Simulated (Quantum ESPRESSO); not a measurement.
KNa₃H₄, space group Pm-3m (No. 221):

```xyz
8
Lattice="5.0657 0.0000 0.0000 0.0000 5.0657 0.0000 0.0000 0.0000 5.0657" Properties=species:S:1:pos:R:3 pbc="T T T"
K      0.0000     0.0000     0.0000
H      2.5329     0.0000     0.0000
Na     0.0000     2.5329     2.5329
H      2.5329     2.5329     2.5329
Na     2.5329     0.0000     2.5329
H      0.0000     0.0000     2.5329
Na     2.5329     2.5329     0.0000
H      0.0000     2.5329     0.0000
```
The cell was made here from a computed Materials Project entry: one of 4 Na replaced by K, cell and atoms relaxed (PBE without dispersion, pw.x of a modified build of Quantum ESPRESSO, symmetry kept). The parent is NaH in Fm-3m; whether this form has been observed was not checked. The swapped cell is a model, not a known phase. Stability against distortions was not tested.

```csv
site,Wyckoff letter,site symmetry
K,a,m-3m
H1,d,4/mmm
Na,c,4/mmm
H2,b,m-3m
```

Cores are frozen.

Problem. Where does symmetry force the field gradient to vanish or to be axial, and what does a PBE PAW density (pw.x of Quantum ESPRESSO, JTH datasets) with the all-electron reconstruction of Petrilli and co-workers give?

Solution. 
```tsv
site	by symmetry	Vzz (a.u.)	η_Q
K	vanishes (cubic site)	0	–
H1	axial, η = 0 (an axis of order 3 or more)	under 0.02	–
Na	axial, η = 0 (an axis of order 3 or more)	under 0.02	–
H2	vanishes (cubic site)	0	–
```
